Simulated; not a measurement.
Species: Ge2H5, charge 0, doublet. Ge2H5 (SMILES [GeH2][GeH3], doublet).
B3LYP-D3(BJ)/def2-TZVP minimum from the program:
```xyz
7

Ge    -1.2399     0.0965    -0.0217
Ge     1.1908    -0.1205    -0.0047
H     -1.7119     1.4953    -0.4882
H     -1.8758    -0.1963     1.3592
H      1.5736    -1.5474     0.4233
H      1.8481     0.8796     0.9694
H      1.7371     0.1393    -1.4188
```
Charge 0, spin multiplicity 2.

Total energies in cc-pVDZ, 13 correlated electrons, 28 frozen orbitals. Open shells are spin-unrestricted; no spin-orbit coupling. Cores are frozen in correlated methods (noble-gas shells, and filled d and f shells in the p block). No relativity.

```json
[
 {"method": "HF", "program": "unnamed code", "energy (Eh)": "-4153.54500", "minus CCSDT(Q) (mEh)": "235.61"},
 {"method": "MP2", "program": "unnamed code", "energy (Eh)": "-4153.72873", "minus CCSDT(Q) (mEh)": "51.89"},
 {"method": "CCSD", "program": "unnamed code", "energy (Eh)": "-4153.77395", "minus CCSDT(Q) (mEh)": "6.66"},
 {"method": "CCSD(T)", "program": "unnamed code", "energy (Eh)": "-4153.77928", "minus CCSDT(Q) (mEh)": "1.33"},
 {"method": "CCSDT(Q)", "program": "unnamed code", "energy (Eh)": "-4153.78061", "minus CCSDT(Q) (mEh)": "0.00"}
]
```

Rough core times of the program's runs on a shared machine: CCSD(T) under 20 s, CCSDT(Q) 2 min.
